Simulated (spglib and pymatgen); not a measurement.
Space group Immm (No. 71); a = 4.368 Å, b = 5.742 Å, c = 8.674 Å, α = 90.00°, β = 90.00°, γ = 90.00°

```json
[
 {"atom": "Pr", "site": "4j", "symmetry": "mm2", "x": "0.0000", "y": "0.5000", "z": "0.2026"},
 {"atom": "Ni", "site": "4h", "symmetry": "m2m", "x": "0.0000", "y": "0.2097", "z": "0.5000"},
 {"atom": "Sn", "site": "2a", "symmetry": "mmm", "x": "0.0000", "y": "0.0000", "z": "0.0000"}
]
```

Question: Expand the sites to the full conventional cell.

Answer: 10 atoms, in fractional coordinates:

```tsv
atom	x	y	z
Pr	0.0000	0.5000	0.2026
Pr	0.0000	0.5000	0.7974
Pr	0.5000	0.0000	0.2974
Pr	0.5000	0.0000	0.7026
Ni	0.0000	0.2097	0.5000
Ni	0.0000	0.7903	0.5000
Ni	0.5000	0.2903	0.0000
Ni	0.5000	0.7097	0.0000
Sn	0.0000	0.0000	0.0000
Sn	0.5000	0.5000	0.5000
```

Structure: Materials Project mp-1068489, relaxed with DFT. Worked out with spglib and pymatgen to 0.01 Å.
